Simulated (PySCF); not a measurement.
Isomers of C2H5NO. Isolated molecules, 0 K electronic values unless said otherwise. One relaxed conformer stands for each flexible species; it need not be the lowest. Strings in code marks are SMILES.

B3LYP has the VWN-RPA correlation part, as in Gaussian. 

A: `[H]/N=C/CO` (N–C–C–O torsion 0°, C–C–O–H torsion 0°)
B: `C/N=C\O` (N–C–O–H torsion 0°)
C: `CNC=O` (C–N–C–O torsion 0°)
D: `O(C)/C=N\[H]` (C–O–C–N torsion 0°)
E: `C1NCO1`
F: `O/C(=N\[H])C` (N–C–O–H torsion 0°)

Put the candidates in order of HOMO–LUMO gap, lowest first, for PySCF with B3LYP-D3(BJ)/def2-TZVP.

A (6.87 eV), E (7.20 eV), B (7.48 eV), C (7.63 eV), F (7.94 eV), D (8.08 eV)
